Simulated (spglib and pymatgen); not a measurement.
**Bi₃Rh: a form to analyse**

This cell was written in a non-standard basis with a shifted origin.

```
Bi3Rh
1.0
   -8.90072     4.28106     0.00000
    0.00000     0.00000    11.66227
    8.90072     0.00000   -11.66227
Bi Rh
12 4
Direct
  0.00634   0.01971   0.05306
  0.50634   0.75597   0.84690
  0.50634   0.38225   0.76152
  0.00634   0.43884   0.05529
  0.50634   0.52521   0.34690
  0.50634   0.72817   0.26152
  0.00634   0.67379   0.55306
  0.00634   0.25912   0.55529
  0.50634   0.96312   0.75929
  0.00634   0.87675   0.46768
  0.00634   0.64599   0.96768
  0.50634   0.14284   0.25929
  0.00634   0.03450   0.26005
  0.00634   0.07298   0.76005
  0.50634   0.36746   0.55453
  0.50634   0.32898   0.05453
```

Determine the space group and list the independent atoms.

Orthorhombic, point group mmm, Pearson symbol oP16; the primitive cell holds 16 atoms. Sites, in one of the equivalent choices of origin:

Space group Pnma (No. 62); a = 8.901 Å, b = 4.281 Å, c = 11.662 Å, α = 90.00°, β = 90.00°, γ = 90.00°

```json
[
 {"atom": "Bi", "site": "4c", "symmetry": ".m.", "x": "0.3980", "y": "0.2500", "z": "0.4101"},
 {"atom": "Bi", "site": "4c", "symmetry": ".m.", "x": "0.3104", "y": "0.2500", "z": "0.1154"},
 {"atom": "Bi", "site": "4c", "symmetry": ".m.", "x": "0.1042", "y": "0.7500", "z": "0.3270"},
 {"atom": "Rh", "site": "4c", "symmetry": ".m.", "x": "0.1028", "y": "0.2500", "z": "0.4808"}
]
```

Coordinates from mp-581990 of the Materials Project (computed, not measured). Worked out with spglib and pymatgen to 0.01 Å.
